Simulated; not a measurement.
Band structure of Li2Cu3Ge (P1, 6 atoms in the cell).

```
CELL_PARAMETERS angstrom
      2.48373     1.43398     3.94919
     -2.48373     1.43398     3.94919
      0.00000    -2.86796     3.94919
ATOMIC_POSITIONS crystal
  Li 0.63396 0.62056 0.63281
  Li 0.37594 0.36832 0.37588
  Cu 0.99487 0.50369 0.00760
  Cu 0.98554 0.01702 0.49361
  Cu 0.52192 0.98895 0.98950
  Ge 0.98777 0.00147 0.00061
```

Method: LDA (PW92), PAW files made with PBE (plane waves).

Settings: basis.ecutwfc = 30.9 Ry; kpoints.mp_grid.grid = 4 4 4; hamiltonian.xc = lda; hamiltonian.pseudopotentials = {kind: paw} (the program's default PAW files); scf.occupations.method = gaussian; scf.occupations.width = 0.0073 Ry; kpoints.band_path.path = [[0.0, 0.0, 0.0], [0.5, 0.0, 0.0], [0.5, 0.25456489, -0.25456489]]; kpoints.band_path.npoints = 8.

The starting cell comes from a database of computed structures (which also holds hypothetical and non-ambient phases and stackings), without a prior relaxation at this level. Its atoms were displaced at random from the sites of space group no. 166. Spin polarisation is off.

Levels in eV from the Fermi level, bands 35 to 42:
```tsv
point	35	36	37	38	39	40	41	42
Γ	-2.11	-1.47	-1.14	-1.12	0.75	0.95	3.01	3.02
L	-2.21	-2.12	-1.07	-0.62	-0.18	1.25	1.65	4.92
B1	-2.31	-2.28	-1.85	-1.49	1.33	1.80	3.06	3.65
```

Bands cross the Fermi level along this path, so the cell is metallic at this level.

Keys are those of the program.
